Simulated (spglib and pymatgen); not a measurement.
## Nd₃MnAlS₇ in P6₃

Space group P6₃ (No. 173); a = b = 10.0031 Å, c = 6.1114 Å, α = β = 90.00°, γ = 120.00°

```csv
atom,site,symmetry,x,y,z
Nd,6c,1,0.1466,0.3767,0.2413
Mn,2a,3..,0.0000,0.0000,0.0209
Al,2b,3..,0.6667,0.3333,0.1630
S,2b,3..,0.3333,0.6667,0.0282
S,6c,1,0.2394,0.1442,0.2947
S,6c,1,0.5208,0.0977,0.0148
```

In the conventional cell, repeated periodically, the S atom at (0.3333, 0.6667, 0.0282) of the first cell is replaced by Sc; no atom relaxes.

### Question
Give the symmetry of the changed crystal and its independent sites.

### Answer
Trigonal, point group 3 (order 3, from 6), Pearson symbol hP24. (No energy is implied.) Sites in one of the equivalent settings:

Space group P3 (No. 143); a = b = 10.003 Å, c = 6.111 Å, α = β = 90.00°, γ = 120.00°

```tsv
atom	site	symmetry	x	y	z
Nd	3d	1	0.3767	0.2302	0.7413
Nd	3d	1	0.1466	0.3767	0.2413
Mn	1a	3..	0.0000	0.0000	0.5209
Mn	1a	3..	0.0000	0.0000	0.0209
Al	1c	3..	0.6667	0.3333	0.1630
Al	1b	3..	0.3333	0.6667	0.6630
S	1c	3..	0.6667	0.3333	0.5282
Sc	1b	3..	0.3333	0.6667	0.0282
S	3d	1	0.2394	0.1442	0.2947
S	3d	1	0.0953	0.2394	0.7947
S	3d	1	0.5209	0.0977	0.0148
S	3d	1	0.0976	0.5768	0.5148
```

Coordinates from mp-864652 of the Materials Project (computed, not measured). (spglib and pymatgen; tolerance 0.01 Å.)
